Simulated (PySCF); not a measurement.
Calculation: PySCF 2.14.0 with TPSSh-D3(BJ)/def2-TZVP // PBE-D3(BJ)/def2-SVP. Gas-phase values, no solvent. One relaxed conformer stands for a flexible species; it need not be the lowest. 

Reference species: [Zr(OH)4] (neutral, multiplicity 1).

- mean distance from the central atom to its bonded neighbours: 1.939 Å
- HOMO: -7.51 eV
- LUMO: -0.20 eV

After one change: the mean distance from the central atom to its bonded neighbours rises by 0.065 Å; the HOMO goes up by 1.59 eV; the LUMO falls by 0.10 eV.

Name the change that produced these shifts. The new species is one of these.
(A) [Zr(OH)3(NH2)]
(B) [Zr(NH2)4]
(C) [Zr(OH)(NH2)3]
(D) [Zr(OH)2(NH2)2]

D, [Zr(OH)2(NH2)2]
